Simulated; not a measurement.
# Dislocation cores: Be (hcp), 1/3<11-20> edge dipole along [0001]

The numbers are results of PBE (plane waves to 420 eV, PAW), not measurements.

Two lines of opposite Burgers vector (2.265 Å) along the third cell vector, in a periodic array with alternating signs; 96 atoms, 1 lattice period(s) along the line, lines started 9.059 Å apart from the isotropic elastic field, cell sheared by the plastic strain and held. Neutral cell; one period admits no reconstruction along the line. Start: narrow gap of the prism planes, start 0.52 a. The relaxation kept the symmetry of its start, so a lower minimum of less symmetry isn't excluded. k-points: Γ-centred 1×2×11 mesh; occupations: Fermi-Dirac, 0.10 eV; spin polarisation not allowed. No spin-orbit coupling.

Only a few starting structures were tried, so a lower one may exist.

```
Item                                                                                                                                                               Value
---------------------------------------------------------------------------------------  -------------------------------------------------------------------------------
energy over the perfect cell per length of line (core and elastic energy of this array)                                                                       0.886 eV/Å
distance between the nearest two lines after relaxation                                                                                                            8.6 Å
pressure of the held cell                                                                                                                                       2.34 GPa
place of the lines against their start                                                                                                                moved by about 5 Å
number of neighbours within 2.587 Å                                                      9 for 3 atoms, 10 for 4 atoms, 11 for 18 atoms, 12 for 64 atoms, 13 for 7 atoms
mean Be-Be distance (least to greatest)                                                                                                         2.229 Å (1.986 to 2.586)
```
